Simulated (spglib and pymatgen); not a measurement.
# TbBi2BrO4: one structure

TbBi$_{2}$BrO$_{4}$: tetragonal, a = 3.9249 Å, b = 3.9249 Å, c = 9.2914 Å, α = 90.00°, β = 90.00°, γ = 90.00°.

Question: Compute d for (0 3 -2) and (332) and their interplanar angle.

Answer: d(0 3 -2) = 1.259 Å, d(332) = 0.907 Å, angle between normals 52.1°; both lie in the zone [4 -2 -3].

Question: Give the spacings of the planes (013) and (1 1 -1) and the angle between them.

Answer: d(013) = 2.431 Å, d(1 1 -1) = 2.659 Å, angle between normals 78.8°; both lie in the zone [-4 3 -1].

Question: Give the spacings of the planes (212) and (-2 2 1) and the angle between them.

Answer: d(212) = 1.642 Å, d(-2 2 1) = 1.372 Å, angle between normals 103.9°; both lie in the zone [-1 -2 2].

Coordinates from mp-549475 of the Materials Project (computed, not measured). (spglib and pymatgen; tolerance 0.01 Å.)
